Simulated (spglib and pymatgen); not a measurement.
Space group P4₂/ncm, origin choice 1 (No. 138); a = b = 5.5838 Å, c = 12.2952 Å, α = β = γ = 90.00°

```
atom  site  symmetry       x       y       z
----  ----  --------  ------  ------  ------
Pr      8i       ..m  0.2350  0.7350  0.1133
Ni      4c     ..2/m  0.2500  0.2500  0.2500
O       4e      2.mm  0.5000  0.0000  0.2229
O       4a      2.22  0.0000  0.0000  0.2500
O       8i       ..m  0.2004  0.2996  0.0709
```

Question: With the formal charges Pr +3, Ni +2, O -2, give the electrostatic site potentials and the Ewald energy per formula unit.

Answer: Ewald energy -195.55 eV per Pr2NiO4 (-18867 kJ/mol). Potentials: Pr (8i) -28.25 V, Ni (4c) -27.38 V, O (4e) 21.23 V, O (4a) 21.56 V, O (8i) 20.31 V (zero of potential: the cell average). This is the point-charge term alone, without repulsion, polarisation or covalency.

Coordinates from mp-505093 of the Materials Project (computed, not measured). By spglib and pymatgen, symprec 0.01 Å.
